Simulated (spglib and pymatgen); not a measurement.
# CsTmO$_{2}$ in P6₃/mmc

```cif
data_Cs2O4Tm2
_chemical_formula_sum 'Cs2 Tm2 O4'
_space_group_name_H-M_alt 'P63/mmc'
_space_group_IT_number 194
_space_group_name_Hall '-P 6c 2c'
_cell_length_a 3.47226
_cell_length_b 3.47226
_cell_length_c 13.61188
_cell_angle_alpha 90.000
_cell_angle_beta 90.000
_cell_angle_gamma 120.000
loop_
_atom_site_label
_atom_site_type_symbol
_atom_site_symmetry_multiplicity
_atom_site_Wyckoff_symbol
_atom_site_fract_x
_atom_site_fract_y
_atom_site_fract_z
_atom_site_occupancy
Cs1 Cs 2 d 0.66667 0.33333 0.25000 1
Tm1 Tm 2 a 0.00000 0.00000 0.00000 1
O1 O 4 f 0.33333 0.66667 0.08087 1
```

Problem. How many optical modes are there at Γ, of which symmetry, and which show in IR and Raman spectra?

Solution. Point group 6/mmm, 8 atoms in the primitive cell, 24 modes. Γ = A1g + 2B1g + E1g + 2E2g + 3A2u + 2B2u + 3E1u + 2E2u. Acoustic: A2u + E1u. IR active: 2A2u + 2E1u. Raman active: A1g + E1g + 2E2g. Silent: 2B1g + 2B2u + 2E2u. (Labels as in phonopy's character tables, standard setting.)

Problem. State what symmetry allows for the dielectric, piezoelectric and elastic tensors.

Solution. 
- Point group = 6/mmm
- Centre of inversion = yes
- Chiral (Sohncke) group = no
- Spontaneous polarisation = forbidden
- Dielectric tensor = 2 independent; non-zero ε11, ε22, ε33
- Piezoelectric tensor = all zero
- Elastic tensor = 5 independent; non-zero C11, C12, C13, C22, C23, C33, C44, C55, C66

(Cartesian frame: a along x, b in the xy plane; Voigt indices.)

Structure: Materials Project mp-753799, relaxed with DFT. By spglib and pymatgen, symprec 0.01 Å.
